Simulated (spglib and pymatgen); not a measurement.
Space group I4/mmm (No. 139); a = b = 4.236 Å, c = 14.495 Å, α = β = γ = 90.00°

```csv
atom,site,symmetry,x,y,z
Sr,4e,4mm,0.0000,0.0000,0.3580
Mg,2a,4/mmm,0.0000,0.0000,0.0000
```

Compute the powder pattern for Cu Kα radiation (λ = 1.54184 Å).

Simulated powder pattern, Cu Kα, λ = 1.54184 Å (kinematic, ideal powder, no thermal factors, no anomalous dispersion; the 30 strongest lines at most, above 1 %, up to 2θ = 90°):

```
2θ (°)  d (Å)  I/Imax (%)       hkl
------  -----  ----------  --------
21.86   4.066          39     (101)
24.57   3.624          19     (004)
28.01   3.185         100     (103)
29.83   2.996          52     (110)
37.22   2.416         6.0     (006)
37.60   2.392         6.6     (105)
39.01   2.309          22     (114)
42.69   2.118          19     (200)
48.40   1.881          11     (116)
48.46   1.879         9.4     (211)
48.96   1.860          14     (107)
49.87   1.829          11     (204)
50.36   1.812         2.9     (008)
51.83   1.764          35     (213)
57.90   1.593         6.4     (206)
58.17   1.586         3.6     (215)
59.64   1.550         6.8     (118)
61.95   1.498         6.2     (220)
66.94   1.398          11     (217)
67.69   1.384         4.3     (224)
68.10   1.377         4.5     (208)
69.33   1.355         7.2     (303)
70.26   1.340         8.5     (310)
72.43   1.305         3.2  (1 1 10)
74.54   1.273         3.0     (226)
75.57   1.258         6.0  (1 0 11)
75.69   1.257         6.3     (314)
82.30   1.172         4.6     (316)
82.72   1.167         3.2     (307)
84.95   1.142         8.5     (323)
```

The structure is the DFT-relaxed one (GGA, GGA+U or r2SCAN) of Materials Project entry mp-1187100. (spglib and pymatgen; tolerance 0.01 Å.)
